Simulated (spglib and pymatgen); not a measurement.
```cif
data_AlNTm3
_chemical_formula_sum 'Tm3 Al1 N1'
_space_group_name_H-M_alt 'Pm-3m'
_space_group_IT_number 221
_space_group_name_Hall '-P 4 2 3'
_cell_length_a 4.65735
_cell_length_b 4.65735
_cell_length_c 4.65735
_cell_angle_alpha 90.000
_cell_angle_beta 90.000
_cell_angle_gamma 90.000
loop_
_atom_site_label
_atom_site_type_symbol
_atom_site_symmetry_multiplicity
_atom_site_Wyckoff_symbol
_atom_site_fract_x
_atom_site_fract_y
_atom_site_fract_z
_atom_site_occupancy
Tm1 Tm 3 c 0.00000 0.50000 0.50000 1
Al1 Al 1 a 0.00000 0.00000 0.00000 1
N1 N 1 b 0.50000 0.50000 0.50000 1
```

List the strongest reflections for neutron radiation (λ = 1.5401 Å).

Simulated powder pattern, neutron, λ = 1.5401 Å (kinematic, ideal powder, no thermal factors, coherent scattering alone; the 30 strongest lines at most, above 1 %, up to 2θ = 90°):

```csv
2θ (°),I/Imax (%),hkl
19.03,52,(100)
27.05,10,(110)
33.28,33,(111)
38.62,94,(200)
43.40,44,(210)
47.78,7.3,(211)
55.76,100,(220)
59.47,33,(221)+(300)
63.05,4.7,(310)
66.51,31,(311)
69.89,48,(222)
73.19,20,(320)
76.44,7.3,(321)
82.81,29,(400)
85.96,33,(410)+(322)
89.09,4.7,(411)+(330)
```

Structure: Materials Project mp-1018641, relaxed with DFT. Analysis: spglib and pymatgen, 0.01 Å.
